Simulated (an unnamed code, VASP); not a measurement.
# BAs: VASP beside the unnamed code, part 2 of 2

Aim: how closely do two programs agree when they are given the same cell, functional and k mesh? The cell is taken from a series of runs on this material, whose earlier steps may have relaxed, scaled, displaced or heated it; both programs get it as it stands.

VASP 6.6.1 and the unnamed code.

So far: The structure; VASP: relaxation of cell and atoms, LDA.

### 3. The unnamed code: relaxation of cell and atoms, LDA

Level of this step: the unnamed code beside VASP: Kohn-Sham DFT, plane waves, LDA (unnamed code).

The unnamed code runs on its PAW soft_1 files.

The same cell, functional (in two slightly different forms) and mesh now go to the unnamed code, which takes its cutoff from its data sets.

Input file input.yaml:

```yaml
crystal:
  lattice:
    - [4.7320028875, 0.0, 0.0]
    - [0.0, 4.7320028875, 0.0]
    - [0.0, 0.0, 4.7320028875]
  atoms:
    - { symbol: B, position: [0.0, 0.0, 0.0] }
    - { symbol: B, position: [0.5, 0.5, 0.0] }
    - { symbol: B, position: [0.5, 0.0, 0.5] }
    - { symbol: B, position: [0.0, 0.5, 0.5] }
    - { symbol: As, position: [0.25, 0.25, 0.25] }
    - { symbol: As, position: [0.75, 0.75, 0.25] }
    - { symbol: As, position: [0.75, 0.25, 0.75] }
    - { symbol: As, position: [0.25, 0.75, 0.75] }
kpoints:
  mp_grid: { grid: [6, 6, 6] }
hamiltonian:
  xc: lda
  pseudopotentials: { kind: paw, paw: { folder: soft_1 }, xc_functional: pbe }
scf:
  occupations: { method: fixed }
output:
  forces: true
  stress: true
  eigenvalues: true
relax:
  adjacent_minimum: "off"
  f_tol: 0.001
  max_steps: 60
  cell: { stress_tol: 0.01 }
```

On the command line:

```
dft run input.yaml --threads 4 --pin off --max-ram 16384MiB --backend cpu --events-out ev --progress --plain --runs-dir out
```

Numbers of over 12 decimals in the logs are rounded to 6 here.

Output:

```text
Engine: dft, aarch64-unknown-linux-gnu
Pseudopotentials: kind: paw
Pseudopotential: B, paw, valence charge 3, recommended cutoff 420 eV (normal), soft_1/B.paw
Pseudopotential: As, paw, valence charge 15, recommended cutoff 420 eV (normal), soft_1/As.paw
Functional definition: SPW92
  exchange = slater_x
  correlation = pw_c
Crystal: 8 atoms, lattice volume = 105.958 Å³
Basis set: ecut = 420 eV, 2103 PW (Γ)
Bands: 44, of which v1, the nominal top of the filled ones, is band 36 counted from 1 (35 counted from 0)
Symmetry: 96 space group operations
Space group: F-43m (ITA 216), of the structure as read, at distance tolerance 4.7e-5 Å
k-points: 20 of 216 (time reversal used)
Non-local potential: B, projectors of the file, l = 0: 2, l = 1: 2, l = 2: 1
Non-local potential: As, projectors of the file, l = 0: 2, l = 1: 2, l = 2: 3, l = 3: 1
PAW form: soft (Blöchl's): semilocal exchange-correlation on the pseudo side does not see the compensation charge
PAW frozen core: B, regenerated for the run's functional, and the local potential with it (the file was generated under x = pbe(κ = 0.804, μ = 0.219515), c = pbe(β = 0.066725))
PAW frozen core: As, regenerated for the run's functional, and the local potential with it (the file was generated under x = pbe(κ = 0.804, μ = 0.219515), c = pbe(β = 0.066725))
PAW one-centre angular grid: B, 110 points (default); XC on 64 Gauss nodes
PAW one-centre angular grid: As, 590 points (default); XC on 64 Gauss nodes
Initial density: superposition of atomic densities (chi_scale 0.1, normalization cell, long waves kept (reshape's long-wave potential 0.00 eV rms))
Initial wavefunctions: pseudopotential atomic-orbital guess
Functional: x = slater, c = lda
SCF iter   1: F=—  HF=-19696.963088 eV  |F-HF|=—  |Δ(HF+E_count)|=         —  Δρ=7.89e-2  dr2=8.45e0  ethr=3.10e-3  ⟨swp⟩=4.8  Hψ=2972  notcnv=0  defer=77
preconditioner: auto → Resta (q_TF=auto, 2.558 Å⁻¹)  ε∞=4.5  [insulator: Δε(μ)=1.815 eV  Ē_g=10.834 eV  n_scr=26 (ndim 8)  ℏωp=20.4 eV  f_vac=0.000  ε∞_Penn≈4.5]
SCF iter   2: F=—  HF=-19694.682878 eV  |F-HF|=—  |Δ(HF+E_count)|=    2.28e0  Δρ=3.49e-2  dr2=1.51e0  ethr=3.10e-3  ⟨swp⟩=3.0  Hψ=1482  notcnv=0  defer=89
SCF iter   3: F=—  HF=-19694.175427 eV  |F-HF|=—  |Δ(HF+E_count)|=   5.07e-1  Δρ=8.69e-3  dr2=9.29e-2  ethr=2.09e-3  ⟨swp⟩=2.9  Hψ=1237  notcnv=0  defer=95
SCF iter   4: F=—  HF=-19694.146857 eV  |F-HF|=—  |Δ(HF+E_count)|=   2.86e-2  Δρ=2.47e-3  dr2=8.52e-3  ethr=1.29e-4  ⟨swp⟩=2.4  Hψ=1614  notcnv=0  defer=104
SCF iter   5: F=—  HF=-19694.140567 eV  |F-HF|=—  |Δ(HF+E_count)|=   6.29e-3  Δρ=1.03e-3  dr2=6.92e-4  ethr=1.18e-5  ⟨swp⟩=3.0  Hψ=1649  notcnv=0  defer=104
SCF iter   6: F=—  HF=-19694.140860 eV  |F-HF|=—  |Δ(HF+E_count)|=   2.93e-4  Δρ=1.02e-4  dr2=8.39e-6  ethr=9.61e-7  ⟨swp⟩=2.0  Hψ=1215  notcnv=0  defer=104
SCF iter   7: F=—  HF=-19694.140855 eV  |F-HF|=—  |Δ(HF+E_count)|=   5.42e-6  Δρ=1.74e-5  dr2=1.58e-7  ethr=1.16e-8  ⟨swp⟩=2.3  Hψ=1369  notcnv=0  defer=76
SCF iter   8: F=-19694.140855 eV  HF=-19694.140855 eV  |F-HF|=2.91e-11  |Δ(HF+E_count)|=   7.11e-8  Δρ=2.09e-6  dr2=4.38e-9  ethr=1.39e-10  ⟨swp⟩=10.9  Hψ=4309  notcnv=0
SCF 1 converged in 8 iterations: F = -19694.140855 eV  dr2 = 4.38e-9
  greatest PAW one-centre occupation: 0.999 electrons in one spin orbital (limit 2), on the As atom at site 7 (counted from 0), in its partial waves of l = 2
relax step   1: F+E_penalty+E_count = -19694.14085457 eV  Δ(F+E_penalty+E_count) = +0.000e0 eV  max|allowed force component| = 1.961e-16 eV/Å  Δτ_max = 0.0000 Å  P = -0.021 GPa  Ω = 105.958 Å³  (8 SCF iters, dr2 threshold 1.00e-7 eV, accepted)
[...]
relax step   2: F+E_penalty+E_count = -19694.14086217 eV  Δ(F+E_penalty+E_count) = -7.600e-6 eV  max|allowed force component| = 1.154e-16 eV/Å  Δτ_max = 0.0000 Å  P = -0.006 GPa  Ω = 105.947 Å³  energy of the carried Pulay correction = +6.684e-6 eV  (4 SCF iters, dr2 threshold 1.09e-9 eV, accepted)
[...]
relax step   3: F+E_penalty+E_count = -19694.14086217 eV  Δ(F+E_penalty+E_count) = -4.184e-10 eV  max|allowed force component| = 6.916e-17 eV/Å  Δτ_max = 0.0000 Å  P = -0.006 GPa  Ω = 105.947 Å³  stress off target by 5.71e-3 GPa  SCF on the basis re-selected at this cell (its energy is not comparable with the rows above)  (5 SCF iters)
basis re-selected at this cell: Δ(F+E_penalty+E_count) = -4.184e-10 eV, ΔP = -0.000 GPa vs the last step (what re-selecting the basis moved, of the pressure what is left beyond the Pulay correction that the steps carried, after the strain that the cell walked since its last selection, with what the two solves' SCF thresholds leave and, on support functions, any second-order correction that the steps lacked; it is no  [...]
SCF converged after 5 iterations
Free energy (F): -19694.140862 eV
Harris-Foulkes:  -19694.140862 eV  (|F-HF|=7.28e-12)
Internal energy: -19694.140862 eV  (E = F + TS)
E sigma→0 (E₀):  -19694.140862 eV
Fermi energy:    10.859490 eV
--- Per-component energies (eV) ---
  E_band       = -869.486840
  E_kinetic    = 594.327166
  E_local      = -7746.217828  (includes V_loc(G=0)·N_el)
  E_nonlocal   = -1520.020878
  E_hartree    = 4373.517740
  E_xc         = -413.925904
  E_vxc        = -453.484231  (∫ρ·V_xc dr)
  E_paw        = -8021.321413  (= ΣΔE_a)
  E_vpaw       = -491.126476  (= ΣTr[D̂ρ^β])
  E_aug_tail   = -0.000015  (compensation charges beyond the density's cutoff)
  E_ewald      = -6968.983985
  E_core_change = 8.484253  (= ΣΔE_core)
  E_smearing   = -0.000000  (= −TS)
  E_closure    = -0.000000  (closes the sum)
  Σ components = -19694.140862   (vs F -19694.140862, Δ=0.00e0)
--- Forces (eV/Å), atoms counted from 1 ---
  atom   1  B     -0.00000000    -0.00000000    -0.00000000
  atom   2  B     -0.00000000     0.00000000    -0.00000000
  atom   3  B     -0.00000000    -0.00000000    -0.00000000
  atom   4  B     -0.00000000    -0.00000000    -0.00000000
  atom   5  As    -0.00000000    -0.00000000     0.00000000
  atom   6  As    -0.00000000    -0.00000000     0.00000000
  atom   7  As    -0.00000000    -0.00000000     0.00000000
  atom   8  As    -0.00000000    -0.00000000     0.00000000
  max |Σ_I F_I| component: 2.26e-16 eV/Å
--- Stress (GPa, compression-positive) ---
       -0.005713       0.000000       0.000000
        0.000000      -0.005713       0.000000
        0.000000       0.000000      -0.005713
  P = ⅓ Tr σ = -0.0057 GPa (-0.057 kbar)
--- Band table (eV; the first three rows and the last of 20) ---
  k-point 0: bands = [... 32 lower, 6.6707, 10.8595, 10.8595, 10.8595, 12.1768, 12.1768, 12.1768, 12.2596, ... 4 higher]
  k-point 1: bands = [... 32 lower, 6.8317, 10.1587, 10.2152, 10.2152, 11.9705, 12.8632, 12.9543, 12.9543, ... 4 higher]
  k-point 2: bands = [... 32 lower, 7.3085, 8.6080, 9.0969, 9.0969, 12.0719, 13.0690, 13.9380, 14.6302, ... 4 higher]
  k-point 19: bands = [... 32 lower, 8.9955, 8.9955, 8.9955, 8.9955, 13.7033, 13.7033, 13.7033, 13.7033, ... 4 higher]
--- Relaxed structure (2 steps of the walk, 2 accepted, 1 SCFs on fresh bases) ---
  F+E_penalty+E_count = -19694.14086217 eV   max|allowed force component| = 6.916e-17 eV/Å   (the final SCF, on the basis selected at the relaxed cell)
  cell:  # Å, volume = 105.9473 Å³
    - [4.731839, 0, 0]
    - [0, 4.731839, 0]
    - [0, 0, 4.731839]
  atoms:
    - { symbol: B, position: [0, 0, 0] }
    - { symbol: B, position: [0.5, 0.5, 0] }
    - { symbol: B, position: [0.5, 0, 0.5] }
    - { symbol: B, position: [0, 0.5, 0.5] }
    - { symbol: As, position: [0.25, 0.25, 0.25] }
    - { symbol: As, position: [0.75, 0.75, 0.25] }
    - { symbol: As, position: [0.75, 0.25, 0.75] }
    - { symbol: As, position: [0.25, 0.75, 0.75] }
```

Wall time 6.7 s (4 threads of Arm Neoverse V1, shared host); peak memory 0.4 GiB.

### 4. Comparison

Known differences besides the potentials themselves: the two LDA forms differ slightly; fixed occupations in the unnamed code, narrow Gaussian smearing in VASP; the data sets hold 72 valence electrons in the unnamed code (on its PAW soft_1 files) and 32 in VASP; the cutoff is 420 eV in the unnamed code and 500 eV in VASP; VASP's log shows a relativistic correction to its local exchange, the unnamed code's none; the unnamed code adds a Pulay correction to the stress that steers its cell, VASP none. Total energies have different zeros and are not compared.

Both answers:

```
                                         quantity  unnamed   VASP  difference
                                      volume (Å³)  105.95  106.66     -0.67 %
edge a after relaxation, in the typed setting (Å)   4.732   4.742     -0.22 %
```

### 5. Summary of results

```
difference in volume (relaxation of cell and atoms, LDA) : -0.67 %
```

**Reading.** The difference in volume is -0.67 % (relaxation of cell and atoms, LDA), within the 1.2 % picked in this series as the mark of a large difference, as far as the stopping tolerances let one tell. The data sets hold unlike numbers of valence electrons (72 in the unnamed code and 32 in VASP), so part of the differences may come from the potentials. How closely two codes agree says nothing of how well the functional describes the real material.

[Lines on the potential files, build, host, timing and source positions are cut from VASP's logs without a mark.]

[Logs are printed without paths, hosts, clocks, repeated set-up lines and the standing remarks that a program may print on its own settings, such as how far it seeks lower states.]

[Hosts, paths, dates, database ids (printed as entryN), source tags and the programs' standing remarks are cut or masked in the printed files.]

[VASP runs that did not converge can be left out without a line of their own.]
